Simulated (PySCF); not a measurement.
A family of related molecules: H2E=E'H2. Isolated molecules, 0 K electronic values unless said otherwise. One relaxed conformer stands for each flexible species; it need not be the lowest. Strings in code marks are SMILES.

Excitations are Tamm–Dancoff values on a coarser integration grid. The basis has no diffuse functions, so Rydberg states are missing or too high.

A: `[NH2][AlH2]`
B: `[GaH2][NH2]`
C: `[CH2]=[GeH2]`
D: `[SnH2]=[CH2]`
E: `C=[NH2+]`
F: `[SiH2]=[SiH2]`

### Question
Put the candidates in order of brightest of the four lowest singlets (TDA), lowest first, for CAM-B3LYP-D3(BJ)/def2-TZVP run with PySCF.

### Answer
F (4.44 eV), D (4.82 eV), C (5.59 eV), B (6.31 eV), A (6.54 eV), E (10.22 eV)
